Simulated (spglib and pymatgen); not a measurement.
Space group Pnma (No. 62); a = 14.004 Å, b = 6.145 Å, c = 8.814 Å, α = 90.00°, β = 90.00°, γ = 90.00°

```csv
atom,site,symmetry,x,y,z
Rb,4c,.m.,0.1344,0.2500,0.4940
Y,4c,.m.,0.0924,0.7500,0.2116
Te,4c,.m.,0.1954,0.2500,0.9955
Te,4c,.m.,0.4237,0.2500,0.2835
O,8d,1,0.1981,0.0127,0.1319
O,4c,.m.,0.1733,0.7500,0.4415
O,8d,1,0.4917,0.0127,0.2000
O,4c,.m.,0.4768,0.2500,0.4798
```

Q: Treat the ions as point charges Rb +1, Y +3, Te +4, O -2: what are the Madelung potentials and the lattice sum per formula unit?

A: Ewald energy -336.59 eV per RbY(TeO3)2 (-32476 kJ/mol). Potentials: Rb (4c) -12.23 V, Y (4c) -32.74 V, Te (4c at 0.195, 0.250, 0.996) -37.03 V, Te (4c at 0.424, 0.250, 0.283) -37.84 V, O (8d at 0.198, 0.013, 0.132) 22.97 V, O (4c at 0.173, 0.750, 0.442) 21.08 V, O (8d at 0.492, 0.013, 0.200) 20.36 V, O (4c at 0.477, 0.250, 0.480) 23.87 V (zero of potential: the cell average). This is the point-charge term alone, without repulsion, polarisation or covalency.

Coordinates from mp-1194706 of the Materials Project (computed, not measured). By spglib and pymatgen, symprec 0.01 Å.
